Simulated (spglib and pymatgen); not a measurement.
KGeBr3 in Cm

Space group Cm (No. 8); a = 7.9797 Å, b = 7.8745 Å, c = 5.5921 Å, α = 90.00°, β = 91.36°, γ = 90.00°

| atom | site | symmetry | x | y | z |
|---|---|---|---|---|---|
| K | 2a | m | 0.0019 | 0.0000 | 0.9994 |
| Ge | 2a | m | 0.0216 | 0.5000 | 0.4666 |
| Br | 4b | 1 | 0.2436 | 0.2582 | 0.4864 |
| Br | 2a | m | 0.4943 | 0.0000 | 0.9992 |

Q: Generate every atomic position in the conventional cell.

A: 10 atoms, in fractional coordinates:

```csv
atom,x,y,z
K,0.0019,0.0000,0.9994
K,0.5019,0.5000,0.9994
Ge,0.0216,0.5000,0.4666
Ge,0.5216,0.0000,0.4666
Br,0.2436,0.2582,0.4864
Br,0.2436,0.7418,0.4864
Br,0.7436,0.2418,0.4864
Br,0.7436,0.7582,0.4864
Br,0.4943,0.0000,0.9992
Br,0.9943,0.5000,0.9992
```

Structure: Materials Project mp-998412, relaxed with DFT. Worked out with spglib and pymatgen to 0.01 Å.
